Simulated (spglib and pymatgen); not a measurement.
Given:

```
CELL_PARAMETERS angstrom
      4.96321    -4.61707     0.00000
      4.96321     4.61707     0.00000
     -1.03725     0.00000     5.15562
ATOMIC_POSITIONS crystal
  Mn 0.09500 0.90500 0.75000
  Mn 0.72560 0.27440 0.75000
  Mn 0.90500 0.09500 0.25000
  Mn 0.27440 0.72560 0.25000
  Ge 0.39090 0.20690 0.21760
  Ge 0.79310 0.60910 0.28240
  Ge 0.60910 0.79310 0.78240
  Ge 0.20690 0.39090 0.71760
  O  0.21030 0.02830 0.14080
  O  0.97170 0.78970 0.35920
  O  0.78970 0.97170 0.85920
  O  0.02830 0.21030 0.64080
  O  0.62060 0.14160 0.37860
  O  0.85840 0.37940 0.12140
  O  0.37940 0.85840 0.62140
  O  0.14160 0.62060 0.87860
  O  0.42190 0.29370 0.91730
  O  0.70630 0.57810 0.58270
  O  0.57810 0.70630 0.08270
  O  0.29370 0.42190 0.41730
```

**Question.** Reduce this cell to its standard setting and name the space group.

**Answer.** Monoclinic, point group 2/m, Pearson symbol mS40; the primitive cell holds 20 atoms. Sites, in one of the equivalent choices of origin:

Space group C2/c (No. 15); a = 9.9264 Å, b = 9.2341 Å, c = 5.2589 Å, α = γ = 90.00°, β = 101.38°

```csv
atom,site,symmetry,x,y,z
Mn,4e,2,0.0000,0.0950,0.2500
Mn,4e,2,0.0000,0.7256,0.2500
Ge,8f,1,0.2011,0.4080,0.2824
O,8f,1,0.1193,0.0910,0.6408
O,8f,1,0.1189,0.2605,0.1214
O,8f,1,0.1422,0.5641,0.0827
```

Coordinates from mp-1106201 of the Materials Project (computed, not measured). By spglib and pymatgen, symprec 0.01 Å.
